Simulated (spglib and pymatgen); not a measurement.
Space group Pm-3m (No. 221); a = b = c = 3.763 Å, α = β = γ = 90.00°

```csv
atom,site,symmetry,x,y,z
Dy,1a,m-3m,0.0000,0.0000,0.0000
Tl,1b,m-3m,0.5000,0.5000,0.5000
```

Q: Do the factor-group analysis of the Γ-point phonons.

A: Point group m-3m, 2 atoms in the primitive cell, 6 modes. Γ = 2T1u. Acoustic: T1u. IR active: T1u. Raman active: none. Silent: none. (Labels as in phonopy's character tables, standard setting.)

Coordinates from mp-11374 of the Materials Project (computed, not measured). Analysis: spglib and pymatgen, 0.01 Å.
